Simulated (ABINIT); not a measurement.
# A short convergence ladder for LiBr (I4mm, 2 atoms in the cell)

```
LiBr
1.0
    0.00000     2.74175     2.74175
    2.74175     0.00000     2.74175
    2.74175     2.74175     0.00000
Li Br
1 1
Cartesian
  0.00000   0.00000   0.05000
  2.74175   2.74175   2.74175
```

Base method: PBEsol, norm-conserving pseudopotentials (PseudoDojo nc-sr-04 PBEsol standard) (plane waves; ABINIT).

Base settings: pseudos = [Li.upf, Br.upf]; ecut = 74 Ry; ixc = -116133; occopt = 3; tsmear = 0.02 eV; ngkpt = 5 5 5; nshiftk = 1; shiftk = 0 0 0; potentials = PseudoDojo nc-sr-04 PBEsol standard; nband = 10.

**The width of Fermi-Dirac smearing**

The mesh stays at the base's, so the ladder's end is converged at best in this setting alone.

Only quantities that move along the ladder and can be compared are tabulated.

```csv
tsmear,free energy less the last step's (meV/atom),pressure (GPa)
1 eV,-88.51,0.06
0.5 eV,-1.41,-0.99
0.2 eV,0.00,-1.03
0.1 eV,0.00,-1.03
```

Widest tsmear that holds the pressure within 0.5 GPa of the last step, with all finer ones: 0.5 eV; the step before is off by 1.1 GPa.

Widest tsmear that holds the free energy within 5 meV/atom of the last step, with all finer ones: 0.5 eV; the step before is off by 89 meV/atom.

On the base run: the starting cell has typed, rounded lattice constants, without a prior relaxation at this level. Its lattice was rescaled by up to half a per cent. One atom was moved a little off its site on purpose.
